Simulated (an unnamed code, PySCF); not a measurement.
Gas-phase reaction in SMILES: Cc1cccc(C)n1 + 11 [H][H] (H2) → 7 C (CH4) + N (NH3)
Structures are relaxed separately at B3LYP-D3(BJ)/def2-TZVP in the unnamed code. Frequencies are from the unnamed code or PySCF. Unstable Hartree-Fock reference: Cc1cccc(C)n1.

Property: energy of full hydrogenation (enthalpy at 298 K, with B3LYP-D3(BJ) rigid-rotor harmonic-oscillator terms), in kcal/mol. Correlated levels leave the core frozen unless marked. Spin-orbit coupling is left out. Non-relativistic. CBS marks a two-point X^-3 extrapolation of the correlation energy; Hartree-Fock from the larger set. [CCSD(T)-MP2]/basis is that difference in the basis named.

From measured enthalpies of formation at 298 K: -149.5 kcal/mol (Cc1cccc(C)n1 13.9, CRC Handbook; [H][H] (H2) 0.0, ATcT 1.112; C (CH4) -17.8, ATcT 1.112; N (NH3) -10.9, ATcT 1.112). It holds spin-orbit effects, which the calculations lack, and core correlation, which the frozen-core levels lack. This is an older compilation, not checked against later work.

**Question.** Rank these levels by their absolute error against the measured value, smallest first: CCSD/6-31G* (unnamed code); revPBE/def2-TZVPD (unnamed code); RI-MP2/CBS(aug-cc-pVTZ,aug-cc-pVQZ)+[CCSD(T)-MP2]/aug-cc-pVTZ (unnamed code); B97M-V/def2-TZVPD (unnamed code); LC-wPBE/def2-TZVPD (unnamed code).

**Answer.** RI-MP2/CBS(aug-cc-pVTZ,aug-cc-pVQZ)+[CCSD(T)-MP2]/aug-cc-pVTZ (-150.5 kcal/mol, error -1.0), revPBE/def2-TZVPD (-142.7 kcal/mol, error 6.8), B97M-V/def2-TZVPD (-158.7 kcal/mol, error -9.2), CCSD/6-31G* (-133.9 kcal/mol, error 15.6), LC-wPBE/def2-TZVPD (-170.4 kcal/mol, error -20.9)
